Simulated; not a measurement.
# Minibands of CdS/MgS superlattices

Aim: gap, minibands and decay constants of CdS/MgS superlattices of several periods. The crystals are CdS zinc blende(001) and MgS zinc blende(001), on a common net of side 4.2 Å (+0.0 % and +4.2 % against typed lattice constants near PBE's). Layer spacings come from each crystal relaxed along the normal on that net, and the joins take bond lengths estimated from both crystals. The stacks are then relaxed. The first steps treat the bulk crystals alone.

Calculated with an electronic-structure code; PBE DFT, plane waves, PAW files, in the first sound run; inputs show where later runs differ.

**1. The structure**

It takes space group F-43m (No. 216, cubic). The conventional cell has a = 5.940 Å, b = 5.940 Å, c = 5.940 Å, α = 90.00°, β = 90.00°, γ = 90.00°. Cd has 4 S at 2.57 Å nearest. S has 4 Cd at 2.57 Å nearest. Farther neighbours and most contacts between anions are not listed.

**2. Relaxing along the normal, strain -0.0001, crystal CdS zinc blende(001)**

The crystal is held to the common net and relaxed along the normal.

input.yaml reads:

```yaml
crystal:
  lattice:
    - [4.2, 0.0, 0.0]
    - [0.0, 4.2, 0.0]
    - [0.0, 0.0, 5.9402121266]
  atoms:
    - { symbol: Cd, position: [0.0, 0.0, 0.0] }
    - { symbol: S, position: [0.5, 0.0, 0.25] }
    - { symbol: Cd, position: [0.5, 0.5, 0.5] }
    - { symbol: S, position: [0.0, 0.5, 0.75] }
kpoints:
  mp_grid: { grid: [6, 6, 4] }
scf:
  occupations: { method: fixed }
  max_iter: 120
hamiltonian:
  xc: pbe
output: {}
relax:
  f_tol: 0.01
  max_steps: 40
  cell: { fix: [a, b, angles] }
```

Started as:

```
$ dft run input.yaml --threads 4 --pin off --max-ram 10240MiB --backend cpu --events-out ev --progress --plain --runs-dir out
```

Numbers of over 12 decimals in the logs are rounded to 6 here.

What it wrote:

```text
Engine: dft, aarch64-unknown-linux-gnu
Pseudopotentials: kind: paw
Pseudopotential: Cd, paw, valence charge 20, recommended cutoff 420 eV (normal), Cd.paw
Pseudopotential: S, paw, valence charge 6, recommended cutoff 420 eV (normal), S.paw
Functional definition: PBE
  parameter kappa = 0.804
  parameter beta = 0.066725
  exchange = pbe_x(kappa = kappa, mu = beta*pi^2/3)
  correlation = pbe_c(beta = beta)
Crystal: 4 atoms, lattice volume = 104.785 Å³
Basis set: ecut = 420 eV, 1999 PW (Γ), exchange–correlation on 60×60×80 points (8 copies of the dense FFT grid, shifted against one another)
Bands: 32, of which v1, the nominal top of the filled ones, is band 26 counted from 1 (25 counted from 0)
Symmetry: 16 space group operations
Space group: I-4m2 (ITA 119), of the structure as read, at distance tolerance 4.7e-5 Å
k-points: 30 of 144 (time reversal used)
Non-local potential: Cd, projectors of the file, l = 0: 3, l = 1: 2, l = 2: 2, l = 3: 1
Non-local potential: S, projectors of the file, l = 0: 2, l = 1: 2, l = 2: 2
PAW form: soft (Blöchl's): semilocal exchange-correlation on the pseudo side does not see the compensation charge
PAW one-centre angular grid: Cd, 590 points (default); XC on 64 Gauss nodes
PAW one-centre angular grid: S, 110 points (default); XC on 64 Gauss nodes
Initial density: superposition of atomic densities (neutral atoms: chi_scale 0, normalization atom), corrected by the library's trained network
Initial wavefunctions: pseudopotential atomic-orbital guess
Functional: x = pbe(κ = 0.804, μ = 0.219515), c = pbe(β = 0.066725)
SCF iter   1: F=—  HF=-18315.653067 eV  |F-HF|=—  |Δ(HF+E_count)|=         —  Δρ=5.77e-4  dr2=5.54e-4  ethr=1.77e-3  ⟨swp⟩=5.0  Hψ=3245  notcnv=0  defer=114
preconditioner: auto → Resta (q_TF=auto, 2.428 Å⁻¹)  ε∞=4.6  [insulator: Δε(μ)=1.019 eV  Ē_g=11.486 eV  n_scr=28 (ndim 8)  ℏωp=21.8 eV  f_vac=0.147  ε∞_Penn≈4.6]
SCF iter   2: F=—  HF=-18315.654479 eV  |F-HF|=—  |Δ(HF+E_count)|=   1.41e-3  Δρ=3.06e-4  dr2=1.42e-4  ethr=1.06e-6  ⟨swp⟩=2.9  Hψ=2243  notcnv=0  defer=120
SCF iter   3: F=—  HF=-18315.654524 eV  |F-HF|=—  |Δ(HF+E_count)|=   4.54e-5  Δρ=1.05e-4  dr2=8.36e-6  ethr=2.74e-7  ⟨swp⟩=2.0  Hψ=1467  notcnv=0  defer=50
automatic band count: iteration 3 solves 30 bands in place of 32: the levels show a gap, and the empty bands left out lie too high to hold charge; the band table lists the bands solved (type scf.n_extra_bands for more)
SCF iter   4: F=—  HF=-18315.654766 eV  |F-HF|=—  |Δ(HF+E_count)|=   2.42e-4  Δρ=4.83e-5  dr2=2.46e-6  ethr=1.61e-8  ⟨swp⟩=2.3  Hψ=1384  notcnv=0  defer=3
SCF iter   5: F=—  HF=-18315.654772 eV  |F-HF|=—  |Δ(HF+E_count)|=   5.93e-6  Δρ=1.29e-5  dr2=3.01e-7  ethr=4.73e-9  ⟨swp⟩=2.0  Hψ=1440  notcnv=0  defer=29
SCF iter   6: F=-18315.654772 eV  HF=-18315.654772 eV  |F-HF|=5.16e-8  |Δ(HF+E_count)|=   3.72e-7  Δρ=4.48e-6  dr2=3.22e-8  ethr=1.92e-10  ⟨swp⟩=4.6  Hψ=3160  notcnv=0
SCF 1 converged in 6 iterations: F = -18315.654772 eV  dr2 = 3.22e-8
  greatest PAW one-centre occupation: 1.000 electrons in one spin orbital (limit 2), on the Cd atom at site 2 (counted from 0), in its partial waves of l = 0
relax step   1: F+E_penalty+E_count = -18315.65477214 eV  Δ(F+E_penalty+E_count) = +0.000e0 eV  max|allowed force component| = 2.212e-17 eV/Å  Δτ_max = 0.0000 Å  P = -0.351 GPa  Ω = 104.785 Å³  fix = [a, b, alpha, beta, gamma]  reactions: a -0.347, b -0.347 GPa  (6 SCF iters, dr2 threshold 1.00e-7 eV, accepted)
Crystal: 4 atoms, lattice volume = 104.309 Å³
Basis set: ecut = 420 eV, 1983 PW (Γ), exchange–correlation on 60×60×80 points (8 copies of the dense FFT grid, shifted against one another)
Initial density: handed on by an earlier stage of this run
Initial wavefunctions: those handed on with the density
iter 1 solved again at ethr=2.62e-7 eV; its pass at ethr=3.10e-3 eV (dr2=1.36e-4 eV) is discarded
SCF iter   1: F=—  HF=-18315.655258 eV  |F-HF|=—  |Δ(HF+E_count)|=         —  Δρ=1.96e-4  dr2=4.24e-5  ethr=2.62e-7  ⟨swp⟩=2.9  Hψ=3903  notcnv=0  defer=60
automatic band count: iteration 1 solves 30 bands in place of 32: the levels show a gap, and the empty bands left out lie too high to hold charge; the band table lists the bands solved (type scf.n_extra_bands for more)
preconditioner: auto → Resta (q_TF=auto, 2.429 Å⁻¹)  ε∞=5.2  [insulator: Δε(μ)=1.030 eV  Ē_g=10.675 eV  n_scr=28 (ndim 8)  ℏωp=21.8 eV  f_vac=0.145  ε∞_Penn≈5.2]
SCF iter   2: F=—  HF=-18315.655501 eV  |F-HF|=—  |Δ(HF+E_count)|=   2.43e-4  Δρ=1.12e-4  dr2=1.54e-5  ethr=8.16e-8  ⟨swp⟩=1.6  Hψ=942  notcnv=0  defer=60
SCF iter   3: F=—  HF=-18315.655503 eV  |F-HF|=—  |Δ(HF+E_count)|=   1.82e-6  Δρ=3.36e-5  dr2=1.57e-6  ethr=2.95e-8  ⟨swp⟩=2.1  Hψ=1126  notcnv=0  defer=60
SCF iter   4: F=-18315.655503 eV  HF=-18315.655503 eV  |F-HF|=1.37e-7  |Δ(HF+E_count)|=   5.35e-7  Δρ=1.24e-5  dr2=1.38e-7  ethr=6.22e-10  ⟨swp⟩=4.1  Hψ=3126  notcnv=0
SCF 2 converged in 4 iterations: F = -18315.655503 eV  dr2 = 1.38e-7
relax step   2: F+E_penalty+E_count = -18315.65550336 eV  Δ(F+E_penalty+E_count) = -7.312e-4 eV  max|allowed force component| = 1.128e-16 eV/Å  Δτ_max = 0.0000 Å  P = -0.113 GPa  Ω = 104.309 Å³  energy of the carried Pulay correction = +1.035e-4 eV  fix = [a, b, alpha, beta, gamma]  reactions: a -0.138, b -0.138 GPa  (4 SCF iters, dr2 threshold 3.23e-7 eV, accepted)
Crystal: 4 atoms, lattice volume = 104.211 Å³
iter 1 solved again at ethr=1.34e-8 eV; its pass at ethr=3.10e-3 eV (dr2=6.97e-6 eV) is discarded
SCF iter   1: F=—  HF=-18315.655297 eV  |F-HF|=—  |Δ(HF+E_count)|=         —  Δρ=3.85e-5  dr2=2.30e-6  ethr=1.34e-8  ⟨swp⟩=2.6  Hψ=3818  notcnv=0  defer=51
automatic band count: iteration 1 solves 30 bands in place of 32: the levels show a gap, and the empty bands left out lie too high to hold charge; the band table lists the bands solved (type scf.n_extra_bands for more)
preconditioner: auto → Resta (q_TF=auto, 2.430 Å⁻¹)  ε∞=5.2  [insulator: Δε(μ)=1.028 eV  Ē_g=10.679 eV  n_scr=28 (ndim 8)  ℏωp=21.8 eV  f_vac=0.145  ε∞_Penn≈5.2]
SCF iter   2: F=—  HF=-18315.655543 eV  |F-HF|=—  |Δ(HF+E_count)|=   2.47e-4  Δρ=2.41e-5  dr2=9.38e-7  ethr=4.42e-9  ⟨swp⟩=1.6  Hψ=938  notcnv=0  defer=51
SCF iter   3: F=—  HF=-18315.655544 eV  |F-HF|=—  |Δ(HF+E_count)|=   3.83e-7  Δρ=6.31e-6  dr2=7.73e-8  ethr=1.80e-9  ⟨swp⟩=2.0  Hψ=1386  notcnv=0  defer=51
SCF iter   4: F=-18315.655544 eV  HF=-18315.655544 eV  |F-HF|=7.58e-9  |Δ(HF+E_count)|=   6.68e-8  Δρ=1.98e-6  dr2=3.08e-9  ethr=1.81e-11  ⟨swp⟩=3.0  Hψ=3408  notcnv=0
SCF 3 converged in 4 iterations: F = -18315.655544 eV  dr2 = 3.08e-9
relax step   3: F+E_penalty+E_count = -18315.65554392 eV  Δ(F+E_penalty+E_count) = -4.056e-5 eV  max|allowed force component| = 2.732e-17 eV/Å  Δτ_max = 0.0000 Å  P = -0.063 GPa  Ω = 104.211 Å³  energy of the carried Pulay correction = +1.248e-4 eV  fix = [a, b, alpha, beta, gamma]  reactions: a -0.095, b -0.095 GPa  (4 SCF iters, dr2 threshold 9.41e-9 eV, accepted)
Initial wavefunctions: pseudopotential atomic-orbital guess (no wavefunctions were taken with the density)
iter 1 solved again at ethr=9.09e-8 eV; its pass at ethr=3.10e-3 eV (dr2=4.73e-5 eV) is discarded
SCF iter   1: F=—  HF=-18315.655180 eV  |F-HF|=—  |Δ(HF+E_count)|=         —  Δρ=1.34e-5  dr2=3.67e-8  ethr=9.09e-8  ⟨swp⟩=3.0  Hψ=5716  notcnv=0  defer=120
preconditioner: auto → Resta (q_TF=auto, 2.430 Å⁻¹)  ε∞=4.6  [insulator: Δε(μ)=1.028 eV  Ē_g=11.500 eV  n_scr=28 (ndim 8)  ℏωp=21.8 eV  f_vac=0.145  ε∞_Penn≈4.6]
SCF iter   2: F=—  HF=-18315.655421 eV  |F-HF|=—  |Δ(HF+E_count)|=   2.41e-4  Δρ=6.47e-6  dr2=9.15e-9  ethr=7.06e-11  ⟨swp⟩=2.2  Hψ=1627  notcnv=0  defer=106
SCF iter   3: F=—  HF=-18315.655421 eV  |F-HF|=—  |Δ(HF+E_count)|=   1.14e-8  Δρ=1.89e-6  dr2=9.49e-10  ethr=1.76e-11  ⟨swp⟩=2.3  Hψ=1249  notcnv=0  defer=106
SCF iter   4: F=—  HF=-18315.655421 eV  |F-HF|=—  |Δ(HF+E_count)|=   1.94e-9  Δρ=2.37e-7  dr2=9.57e-11  ethr=1.82e-12  ⟨swp⟩=2.2  Hψ=1383  notcnv=0  defer=106
SCF iter   5: F=-18315.655421 eV  HF=-18315.655421 eV  |F-HF|=1.46e-11  |Δ(HF+E_count)|=  2.69e-10  Δρ=6.58e-8  dr2=4.09e-12  ethr=1.00e-12  ⟨swp⟩=4.3  Hψ=3196  notcnv=0
SCF 4 converged in 5 iterations: F = -18315.655421 eV  dr2 = 4.09e-12
relax step   4: F+E_penalty+E_count = -18315.65542138 eV  Δ(F+E_penalty+E_count) = +1.225e-4 eV  max|allowed force component| = 3.123e-17 eV/Å  Δτ_max = 0.0000 Å  P = -0.063 GPa  Ω = 104.211 Å³  fix = [a, b, alpha, beta, gamma]  reactions: a -0.095, b -0.095 GPa  stress off target by 2.08e-5 GPa on what of the cell is left free  SCF on the basis re-selected at this cell (its energy is not comparable with the rows above)  (5 SCF iters)
basis re-selected at this cell: Δ(F+E_penalty+E_count) = +1.225e-4 eV, ΔP = +0.000 GPa vs the last step (what re-selecting the basis moved, of the pressure what is left beyond the Pulay correction that the steps carried, after the strain that the cell walked since its last selection, with what the two solves' SCF thresholds leave and, on support functions, any second-order correction that the steps lacked; it is no m [...]
SCF converged after 5 iterations
Free energy (F): -18315.655421 eV
Harris-Foulkes:  -18315.655421 eV  (|F-HF|=1.46e-11)
Internal energy: -18315.655421 eV  (E = F + TS)
E sigma→0 (E₀):  -18315.655421 eV
Fermi energy:    6.248474 eV
--- Per-component energies (eV) ---
  E_band       = -1042.016317
  E_kinetic    = 1221.629560
  E_local      = -8169.313026  (includes V_loc(G=0)·N_el)
  E_nonlocal   = 124.397952
  E_hartree    = 3744.603475
  E_xc         = -546.764596
  E_vxc        = -616.818923  (∫ρ·V_xc dr)
  E_paw        = -9367.820780  (= ΣΔE_a)
  E_vpaw       = -1091.118882  (= ΣTr[D̂ρ^β])
  E_aug_tail   = 0.000031  (compensation charges beyond the density's cutoff)
  E_ewald      = -5322.388038
  E_smearing   = -0.000000  (= −TS)
  E_closure    = -0.000000  (closes the sum)
  Σ components = -18315.655421   (vs F -18315.655421, Δ=0.00e0)
--- Forces (eV/Å), atoms counted from 1 ---
  atom   1  Cd    -0.00000000    -0.00000000    -0.00000000
  atom   2  S      0.00000000     0.00000000     0.00000000
  atom   3  Cd    -0.00000000    -0.00000000    -0.00000000
  atom   4  S      0.00000000     0.00000000     0.00000000
  max |Σ_I F_I| component: 1.39e-17 eV/Å
--- Stress (GPa, compression-positive) ---
       -0.094647       0.000000       0.000000
        0.000000      -0.094647       0.000000
        0.000000       0.000000      -0.000021
  P = ⅓ Tr σ = -0.0631 GPa (-0.631 kbar)
--- Relaxed structure (3 steps of the walk, 3 accepted, 1 SCFs on fresh bases) ---
  F+E_penalty+E_count = -18315.65542138 eV   max|allowed force component| = 3.123e-17 eV/Å   (the final SCF, on the basis selected at the relaxed cell)
  cell:  # Å, volume = 104.2107 Å³
    - [4.2, 0.0, 0]
    - [0.0, 4.2, 0]
    - [0, 0, 5.907636]
  atoms:
    - { symbol: Cd, position: [0, 0, 0] }
    - { symbol: S, position: [0.5, 0, 0.250000] }
    - { symbol: Cd, position: [0.5, 0.5, 0.500000] }
    - { symbol: S, position: [0, 0.5, 0.750000] }
```

Elapsed: 6.3 s, on 4 threads of Arm Neoverse V1, shared host; peak memory 0.4 GiB.

The steps of the relaxation:

| step | energy less that of the first step (eV) | largest force component (eV/Å) | pressure (GPa) | volume (Å³) |
| --- | --- | --- | --- | --- |
| 1 | 0.0000 | 0.0000 | -0.35 | 104.79 |
| 2 | -0.0007 | 0.0000 | -0.11 | 104.31 |
| 3 | -0.0008 | 0.0000 | -0.06 | 104.21 |
| 4* | -0.0006 | 0.0000 | -0.06 | 104.21 |

Relaxation steps marked * repeat the geometry before them on a plane-wave basis chosen anew for their cell, so energy and pressure can jump there.

Forces are held to the 16 operations that the run works with; a distortion that breaks them can't arise in this run.

| cell as run | before | after | change |
| --- | --- | --- | --- |
| a (Å) | 4.200 | 4.200 | +0.0 % |
| b (Å) | 4.200 | 4.200 | +0.0 % |
| c (Å) | 5.940 | 5.908 | -0.5 % |
| volume (Å³/atom) | 26.20 | 26.05 | -0.5 % |

The relaxed structure:

```cif
data_structure
_symmetry_space_group_name_H-M 'P 1'
_symmetry_Int_Tables_number 1
_cell_length_a 4.2000
_cell_length_b 4.2000
_cell_length_c 5.9076
_cell_angle_alpha 90.000
_cell_angle_beta 90.000
_cell_angle_gamma 90.000
_cell_volume 104.21
loop_
_atom_site_label
_atom_site_type_symbol
_atom_site_fract_x
_atom_site_fract_y
_atom_site_fract_z
_atom_site_occupancy
Cd1 Cd 0.00000 0.00000 0.00000 1
S2 S 0.50000 0.00000 0.25000 1
Cd3 Cd 0.50000 0.50000 0.50000 1
S4 S 0.00000 0.50000 0.75000 1
```

This step gave:

```yaml
free_energy: -18315.6554 eV
fermi_energy: 6.248 eV
pressure: -0.06311 GPa
```

**3. Band edges, strain -0.0001, crystal CdS zinc blende(001)**

The band edges of this cell are searched, off the mesh as well.

Edit input.yaml of step 2 so:

```diff
@@ -4,3 +4,3 @@
     - [0.0, 4.2, 0.0]
-    - [0.0, 0.0, 5.9402121266]
+    - [0.0, 0.0, 5.9076362445]
   atoms:
@@ -12,2 +12,3 @@
   mp_grid: { grid: [6, 6, 4] }
+  band_path: { path: [VBM, CBM], npoints: 24 }
 scf:
@@ -17,6 +18,7 @@
   xc: pbe
-output: {}
-relax:
-  f_tol: 0.01
-  max_steps: 40
-  cell: { fix: [a, b, angles] }
+output:
+  eigenvalues: true
+checkpoint:
+  write: CdS.run
+  compress: false
+  write_wavefunctions: false
```

What it wrote:

```text
[...]
Crystal: 4 atoms, lattice volume = 104.211 Å³
Basis set: ecut = 420 eV, 1983 PW (Γ)
Bands: 32, of which v1, the nominal top of the filled ones, is band 26 counted from 1 (25 counted from 0)
Symmetry: 16 space group operations
[...]
k-points: 30 of 144 (time reversal used)
[...]
SCF iter   1: F=—  HF=-18315.654066 eV  |F-HF|=—  |Δ(HF+E_count)|=         —  Δρ=5.77e-4  dr2=5.36e-4  ethr=1.77e-3  ⟨swp⟩=5.0  Hψ=3250  notcnv=0  defer=113
[...]
SCF iter   6: F=-18315.655531 eV  HF=-18315.655531 eV  |F-HF|=4.55e-8  |Δ(HF+E_count)|=   3.49e-7  Δρ=4.21e-6  dr2=2.80e-8  ethr=1.92e-10  ⟨swp⟩=8.1  Hψ=3690  notcnv=0
SCF 1 converged in 6 iterations: F = -18315.655531 eV  dr2 = 2.80e-8
[...]
NSCF: frozen V_eff on 40 k-points
[...]
SCF converged after 6 iterations
Free energy (F): -18315.655531 eV
[...]
Internal energy: -18315.655531 eV  (E = F + TS)
E sigma→0 (E₀):  -18315.655531 eV
Fermi energy:    6.248533 eV
[...]
--- Band table (eV; the first three rows and the last of 30) ---
  k-point 0: bands = [... 22 lower, 4.5126, 6.2332, 6.2332, 6.2485, 7.2768, 9.8623, 10.4927, 12.7694, ... 2 higher]
  k-point 1: bands = [... 22 lower, 4.7345, 5.2405, 5.9374, 5.9374, 8.4014, 10.0470, 10.5461, 12.0988, ... 2 higher]
  k-point 2: bands = [... 22 lower, 5.3012, 5.3012, 5.3012, 5.3012, 9.7175, 9.7175, 11.0559, 11.0559, ... 2 higher]
  k-point 29: bands = [... 22 lower, 4.1830, 4.1830, 4.2256, 4.2256, 11.4629, 11.4629, 11.6884, 11.6884, ... 2 higher]
```

The job ended after 9 s (4 threads; peak memory 0.37 GiB; 33 s of CPU time).

This step gave:

```yaml
free_energy: -18315.6555 eV
fermi_energy: 6.249 eV
gap_on_the_k_mesh: 1.028 eV
gap_on_path: 1.028 eV, by band count; negative where bands overlap
edge_places_on_path: 0, 0 1/A along the path
```

Levels at VBM (eV): -7.57, -7.57, -7.57, -7.37, -7.27, -7.27, -7.15, -7.15, -7.08, -6.75, -3.73, -1.74, -1.74, -0.02, -0.02, 0.00, 1.03, 3.61, 4.24, 6.52, 6.52, 6.52.

The searched edges give 1.03 eV, as on the mesh.

[end of part 1 of 4]

[Logs are printed without paths, hosts, clocks, repeated set-up lines and the standing remarks that a program may print on its own settings, such as how far it seeks lower states.]

[Hosts, paths, dates, database ids (printed as entryN), source tags and the programs' standing remarks are cut or masked in the printed files.]
